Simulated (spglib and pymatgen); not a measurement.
# K₂PdBr₆ in Fm-3m

Space group Fm-3m (No. 225); a = b = c = 10.3131 Å, α = β = γ = 90.00°

```tsv
atom	site	symmetry	x	y	z
K	8c	-43m	0.2500	0.2500	0.2500
Pd	4a	m-3m	0.0000	0.0000	0.0000
Br	24e	4m.m	0.0000	0.0000	0.2410
```

Q: Generate every atomic position in the conventional cell.

A: 36 atoms, in fractional coordinates:

```json
[
 {"atom": "K", "x": "0.2500", "y": "0.2500", "z": "0.2500"},
 {"atom": "K", "x": "0.2500", "y": "0.2500", "z": "0.7500"},
 {"atom": "K", "x": "0.2500", "y": "0.7500", "z": "0.2500"},
 {"atom": "K", "x": "0.2500", "y": "0.7500", "z": "0.7500"},
 {"atom": "K", "x": "0.7500", "y": "0.2500", "z": "0.2500"},
 {"atom": "K", "x": "0.7500", "y": "0.2500", "z": "0.7500"},
 {"atom": "K", "x": "0.7500", "y": "0.7500", "z": "0.2500"},
 {"atom": "K", "x": "0.7500", "y": "0.7500", "z": "0.7500"},
 {"atom": "Pd", "x": "0.0000", "y": "0.0000", "z": "0.0000"},
 {"atom": "Pd", "x": "0.0000", "y": "0.5000", "z": "0.5000"},
 {"atom": "Pd", "x": "0.5000", "y": "0.0000", "z": "0.5000"},
 {"atom": "Pd", "x": "0.5000", "y": "0.5000", "z": "0.0000"},
 {"atom": "Br", "x": "0.0000", "y": "0.0000", "z": "0.2410"},
 {"atom": "Br", "x": "0.0000", "y": "0.0000", "z": "0.7590"},
 {"atom": "Br", "x": "0.0000", "y": "0.2410", "z": "0.0000"},
 {"atom": "Br", "x": "0.0000", "y": "0.2590", "z": "0.5000"},
 {"atom": "Br", "x": "0.0000", "y": "0.5000", "z": "0.2590"},
 {"atom": "Br", "x": "0.0000", "y": "0.5000", "z": "0.7410"},
 {"atom": "Br", "x": "0.0000", "y": "0.7410", "z": "0.5000"},
 {"atom": "Br", "x": "0.0000", "y": "0.7590", "z": "0.0000"},
 {"atom": "Br", "x": "0.2410", "y": "0.0000", "z": "0.0000"},
 {"atom": "Br", "x": "0.2410", "y": "0.5000", "z": "0.5000"},
 {"atom": "Br", "x": "0.2590", "y": "0.0000", "z": "0.5000"},
 {"atom": "Br", "x": "0.2590", "y": "0.5000", "z": "0.0000"},
 {"atom": "Br", "x": "0.5000", "y": "0.0000", "z": "0.2590"},
 {"atom": "Br", "x": "0.5000", "y": "0.0000", "z": "0.7410"},
 {"atom": "Br", "x": "0.5000", "y": "0.2410", "z": "0.5000"},
 {"atom": "Br", "x": "0.5000", "y": "0.2590", "z": "0.0000"},
 {"atom": "Br", "x": "0.5000", "y": "0.5000", "z": "0.2410"},
 {"atom": "Br", "x": "0.5000", "y": "0.5000", "z": "0.7590"},
 {"atom": "Br", "x": "0.5000", "y": "0.7410", "z": "0.0000"},
 {"atom": "Br", "x": "0.5000", "y": "0.7590", "z": "0.5000"},
 {"atom": "Br", "x": "0.7410", "y": "0.0000", "z": "0.5000"},
 {"atom": "Br", "x": "0.7410", "y": "0.5000", "z": "0.0000"},
 {"atom": "Br", "x": "0.7590", "y": "0.0000", "z": "0.0000"},
 {"atom": "Br", "x": "0.7590", "y": "0.5000", "z": "0.5000"}
]
```

Structure: Materials Project mp-1205761, relaxed with DFT. Worked out with spglib and pymatgen to 0.01 Å.
